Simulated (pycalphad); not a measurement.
An equivalent pycalphad script:

```python
from pycalphad import Database, equilibrium, calculate, variables as v
import numpy as np
db = Database('COST507.tdb')
comps = ['LI', 'MG', 'VA']
phases = ['BCC_A2', 'HCP_A3', 'LIQUID']
eq = equilibrium(db, comps, phases, {v.X('MG'): 0.1978, v.T: np.arange(1150, 349, -25), v.P: 101325, v.N: 1}, output=['HM', 'SM'])
```

All values are pycalphad results on the COST 507 light-alloy database (1999) (1 atm), not direct measurements. The database dates from 1999; later assessments differ in places, in temperatures and in the compounds included. Amounts are mole fractions of atoms.

Results at three of the temperatures:

```
T = 950.00 K, P = 101325 Pa, N = 1 mol of atoms
G = -48308 J/mol, H = 20671 J/mol, S = 72.61 J/(mol K)  (SER reference)
chemical potentials (J/mol): Li -45540, Mg -59535
phase             fraction      x(Li)      x(Mg)
LIQUID              1.0000     0.8022     0.1978
```

```
T = 850.00 K, P = 101325 Pa, N = 1 mol of atoms
G = -41210 J/mol, H = 17690 J/mol, S = 69.29 J/(mol K)  (SER reference)
chemical potentials (J/mol): Li -38628, Mg -51682
phase             fraction      x(Li)      x(Mg)
LIQUID              1.0000     0.8022     0.1978
```

```
T = 500.00 K, P = 101325 Pa, N = 1 mol of atoms
G = -19816 J/mol, H = 3720 J/mol, S = 47.07 J/(mol K)  (SER reference)
chemical potentials (J/mol): Li -16993, Mg -31264
phase             fraction      x(Li)      x(Mg)
BCC_A2              1.0000     0.8022     0.1978
```

Changes of the phase set, refined by bisection:

```json
[
 {"T (K)": "595.0", "phases above": "liquid", "phases below": "bcc + liquid"},
 {"T (K)": "523.6", "phases above": "bcc + liquid", "phases below": "bcc"}
]
```

BCC_A2 is bcc.
